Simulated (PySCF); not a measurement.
A structure optimised at PBE-D3(BJ)/def2-SVP, used in a PySCF frequency run:

```xyz
10

Al    -0.1826     0.5671    -0.3864
As     0.5579    -0.7984     1.4708
H     -0.6005    -1.7695     1.1688
H     -0.3279     0.0410     2.4129
F     -0.2902     2.2409    -0.2535
O     -0.5083    -0.1792    -1.8822
C     -0.8990     0.1883    -3.1801
H     -0.1439    -0.1532    -3.9232
H     -1.8661    -0.2943    -3.4467
H     -1.0235     1.2883    -3.3047
```
Charge 0, spin multiplicity 1.

### Question
Write its SMILES and formula.

### Answer
C[O][Al]([F])[AsH2], CH₅AlAsFO

### Question
What are its rotational constants (standard atomic weights)?

### Answer
4.3163, 1.0585, 0.86135 GHz
